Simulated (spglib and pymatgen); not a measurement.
## Yb₄As₃ in I-43d

Space group I-43d (No. 220); a = 8.882 Å, b = 8.882 Å, c = 8.882 Å, α = 90.00°, β = 90.00°, γ = 90.00°

```tsv
atom	site	symmetry	x	y	z
Yb	16c	.3.	0.1781	0.1781	0.1781
As	12b	-4..	0.1250	0.5000	0.2500
```

List all atoms of the conventional cell.

28 atoms, in fractional coordinates:

| atom | x | y | z |
|---|---|---|---|
| Yb | 0.0719 | 0.4281 | 0.5719 |
| Yb | 0.0719 | 0.5719 | 0.9281 |
| Yb | 0.1781 | 0.1781 | 0.1781 |
| Yb | 0.1781 | 0.8219 | 0.3219 |
| Yb | 0.3219 | 0.1781 | 0.8219 |
| Yb | 0.3219 | 0.8219 | 0.6781 |
| Yb | 0.4281 | 0.4281 | 0.4281 |
| Yb | 0.4281 | 0.5719 | 0.0719 |
| Yb | 0.5719 | 0.0719 | 0.4281 |
| Yb | 0.5719 | 0.9281 | 0.0719 |
| Yb | 0.6781 | 0.3219 | 0.8219 |
| Yb | 0.6781 | 0.6781 | 0.6781 |
| Yb | 0.8219 | 0.3219 | 0.1781 |
| Yb | 0.8219 | 0.6781 | 0.3219 |
| Yb | 0.9281 | 0.0719 | 0.5719 |
| Yb | 0.9281 | 0.9281 | 0.9281 |
| As | 0.0000 | 0.2500 | 0.8750 |
| As | 0.0000 | 0.7500 | 0.6250 |
| As | 0.1250 | 0.5000 | 0.2500 |
| As | 0.2500 | 0.1250 | 0.5000 |
| As | 0.2500 | 0.8750 | 0.0000 |
| As | 0.3750 | 0.5000 | 0.7500 |
| As | 0.5000 | 0.2500 | 0.1250 |
| As | 0.5000 | 0.7500 | 0.3750 |
| As | 0.6250 | 0.0000 | 0.7500 |
| As | 0.7500 | 0.3750 | 0.5000 |
| As | 0.7500 | 0.6250 | 0.0000 |
| As | 0.8750 | 0.0000 | 0.2500 |

Coordinates from mp-1098 of the Materials Project (computed, not measured). Worked out with spglib and pymatgen to 0.01 Å.
